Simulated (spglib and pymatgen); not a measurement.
Space group Fd-3m, origin choice 1 (No. 227); a = 10.0431 Å, b = 10.0431 Å, c = 10.0431 Å, α = 90.00°, β = 90.00°, γ = 90.00°

```csv
atom,site,symmetry,x,y,z
Lu,16d,.-3m,0.6250,0.6250,0.6250
Ti,16c,.-3m,0.1250,0.1250,0.1250
O,8b,-43m,0.5000,0.5000,0.5000
O,48f,2.mm,0.0000,0.0000,0.2085
```

Question: Which lines does a powder of this crystal give with Cu Kα radiation (λ = 1.54184 Å)?

Answer: Simulated powder pattern, Cu Kα, λ = 1.54184 Å (kinematic, ideal powder, no thermal factors, no anomalous dispersion; the 30 strongest lines at most, above 1 %, up to 2θ = 90°):

```tsv
2θ (°)	d (Å)	I/Imax (%)	hkl
15.28	5.798	35	(111)
29.50	3.028	20	(311)
30.84	2.899	100	(222)
35.76	2.511	31	(400)
39.10	2.304	22	(331)
47.01	1.933	12	(511)+(333)
51.47	1.775	48	(440)
54.02	1.698	11	(531)
60.44	1.532	3.1	(533)
61.22	1.514	42	(622)
64.26	1.450	9.6	(444)
66.48	1.406	5.9	(711)+(551)
72.26	1.308	5.9	(553)+(731)
75.77	1.255	6.9	(800)
77.85	1.227	3.7	(733)
83.33	1.160	4.3	(751)+(555)
84.01	1.152	17	(662)
86.72	1.123	14	(840)
88.75	1.102	5.3	(753)+(911)
```

The structure is the DFT-relaxed one (GGA, GGA+U or r2SCAN) of Materials Project entry mp-3200. By spglib and pymatgen, symprec 0.01 Å.
